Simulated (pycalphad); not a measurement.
All values are pycalphad results on the COST 507 light-alloy database (1999) (1 atm), not direct measurements. The database dates from 1999; later assessments differ in places, in temperatures and in the compounds included. Diffusion is slow at the low end, where real alloys seldom reach equilibrium.

Molar enthalpy of Zr-1.21Al (at.%) in equilibrium (SER reference):

```csv
T (°C),H (kJ/mol),phases
2027,87.25,LIQUID
1947,83.89,LIQUID
1907,82.21,LIQUID
1867,80.53,LIQUID
1787,56.89,BCC_A2
1747,55.49,BCC_A2
1707,54.11,BCC_A2
1627,51.41,BCC_A2
1547,48.78,BCC_A2
1467,46.21,BCC_A2
1387,43.69,BCC_A2
1307,41.23,BCC_A2
1227,38.82,BCC_A2
1147,36.46,BCC_A2
1067,34.13,BCC_A2
987,31.84,BCC_A2
907,29.59,BCC_A2
827,23.00,HCP_A3
747,20.33,HCP_A3
667,17.71,HCP_A3
587,15.16,HCP_A3
507,12.66,HCP_A3
427,10.22,HCP_A3
347,7.83,HCP_A3
267,5.50,HCP_A3 + ALZR3
```

Cooling from 1867 °C to 1787 °C, across the freezing range, releases 23.6 kJ/mol, or 261 J/g. The slope is 42 J/(mol K) in the liquid and 35 J/(mol K) just below the solidus, where it includes any heat of precipitation. Liquidus 1840 °C, solidus 1803 °C. Changes were sought between steps of 40 K, so a narrower field can be missed.

Database names, with the compositions (at.%) that they take in these runs: ALZR3: Zr 75 Al 25. BCC_A2 is bcc; HCP_A3 is hcp.
